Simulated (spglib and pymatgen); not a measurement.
Space group Pm-3m (No. 221); a = 3.814 Å, b = 3.814 Å, c = 3.814 Å, α = 90.00°, β = 90.00°, γ = 90.00°

```csv
atom,site,symmetry,x,y,z
Cr,1a,m-3m,0.0000,0.0000,0.0000
Ir,3c,4/mm.m,0.0000,0.5000,0.5000
```

Problem. List the spots of the zero-order Laue zone for the beam along [100].

Solution. one of each Friedel pair, out to 0.79 1/Å (kinematic intensities, thin crystal, no double diffraction; above 0.5 % of the strongest):

| hkl | g (1/Å) | d (Å) | I (%) |
|---|---|---|---|
| 010 | 0.262 | 3.814 | 4.7 |
| 001 | 0.262 | 3.814 | 4.7 |
| 011 | 0.371 | 2.697 | 3.6 |
| 0 1 -1 | 0.371 | 2.697 | 3.6 |
| 020 | 0.524 | 1.907 | 100 |
| 002 | 0.524 | 1.907 | 100 |
| 021 | 0.586 | 1.706 | 1.9 |
| 0 2 -1 | 0.586 | 1.706 | 1.9 |
| 012 | 0.586 | 1.706 | 1.9 |
| 0 1 -2 | 0.586 | 1.706 | 1.9 |
| 022 | 0.742 | 1.349 | 52 |
| 0 2 -2 | 0.742 | 1.349 | 52 |
| 030 | 0.787 | 1.271 | 1.1 |
| 003 | 0.787 | 1.271 | 1.1 |

Coordinates from mp-12083 of the Materials Project (computed, not measured). By spglib and pymatgen, symprec 0.01 Å.
